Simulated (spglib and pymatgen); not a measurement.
Simulated powder pattern, Fe Kα, λ = 1.93735 Å (kinematic, ideal powder, no thermal factors, no anomalous dispersion; the 14 strongest lines at most, above 1 %, up to 2θ = 90°):

```csv
2θ (°),I/Imax (%)
43.66,100
50.86,67
74.78,45
```

**Question.** Which structure gives this pattern?
A. BN, Fmm2 (No. 42), a = 2.5033 Å, b = 6.9906 Å, c = 4.3322 Å, α = β = γ = 90.00°
B. HfGe2, Cmcm (No. 63), a = 3.7861 Å, b = 14.9757 Å, c = 3.7528 Å, α = β = γ = 90.00°
C. HfN, Fm-3m (No. 225), a = b = c = 4.5117 Å, α = β = γ = 90.00°
D. Hf2Si, I4/mcm (No. 140), a = b = 6.5507 Å, c = 5.1657 Å, α = β = γ = 90.00°

**Answer.** C, HfN, Fm-3m (No. 225), a = b = c = 4.5117 Å, α = β = γ = 90.00°

Other candidates: HfGe2, DFT-relaxed, Materials Project mp-13683; BN, DFT-relaxed, Materials Project mp-685145; Hf2Si, DFT-relaxed, Materials Project mp-9938.

The structure is the DFT-relaxed one (GGA, GGA+U or r2SCAN) of Materials Project entry mp-2828. By spglib and pymatgen, symprec 0.01 Å.
